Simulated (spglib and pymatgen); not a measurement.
```
Ca2PN3
1.0
    2.59229    -5.16019     0.00000
    2.59229     5.16019     0.00000
    0.00000     0.00000    11.27488
Ca P N
8 4 12
Cartesian
  2.59229   1.42019   0.83400
  2.59229  -1.42019  10.44088
  2.59229   3.74000   6.47144
  2.59229  -3.74000   4.80344
  2.59229   0.54285   7.24208
  2.59229  -0.54285   4.03280
  2.59229   4.61733   1.60464
  2.59229  -4.61733   9.67024
  2.59229  -2.63624   7.50411
  2.59229   2.63624   3.77077
  2.59229  -2.52395   1.86667
  2.59229   2.52395   9.40821
  3.88844  -2.18534   8.45616
  1.29615   2.18534   2.81872
  3.88844   2.18534   2.81872
  1.29615  -2.18534   8.45616
  2.59229   0.92274   9.69020
  2.59229  -0.92274   1.58468
  2.59229   4.23744   4.05276
  2.59229  -4.23744   7.22212
  2.59229  -1.65745   6.21381
  2.59229   1.65745   5.06107
  2.59229  -3.50273   0.57637
  2.59229   3.50273  10.69851
```

Problem. Compute the reciprocal basis b1, b2, b3 (a_i·b_j = 2π δ_ij).

Solution. rows in 1/Å:
```
 1.2119  -0.6088   0.0000
 1.2119   0.6088   0.0000
 0.0000   0.0000   0.5573
```

Zone volume 0.8223 Å⁻³.

Problem. How many irreducible k-points remain of a Γ-centred 10×10×4 mesh, with time reversal?

Solution. 93 of 400.

The structure is the DFT-relaxed one (GGA, GGA+U or r2SCAN) of Materials Project entry mp-8977. By spglib and pymatgen, symprec 0.01 Å.
